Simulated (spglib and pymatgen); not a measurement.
**ZrH in P4₂/mmc**

Space group P4₂/mmc (No. 131); a = b = 3.236 Å, c = 5.001 Å, α = β = γ = 90.00°

```json
[
 {"atom": "Zr", "site": "2d", "symmetry": "mmm.", "x": "0.5000", "y": "0.0000", "z": "0.0000"},
 {"atom": "H", "site": "2f", "symmetry": "-4m2", "x": "0.5000", "y": "0.5000", "z": "0.2500"}
]
```

### Question
Expand the sites to the full conventional cell.

### Answer
4 atoms, in fractional coordinates:

```json
[
 {"atom": "Zr", "x": "0.0000", "y": "0.5000", "z": "0.5000"},
 {"atom": "Zr", "x": "0.5000", "y": "0.0000", "z": "0.0000"},
 {"atom": "H", "x": "0.5000", "y": "0.5000", "z": "0.2500"},
 {"atom": "H", "x": "0.5000", "y": "0.5000", "z": "0.7500"}
]
```

Structure: Materials Project mp-697179, relaxed with DFT. (spglib and pymatgen; tolerance 0.01 Å.)
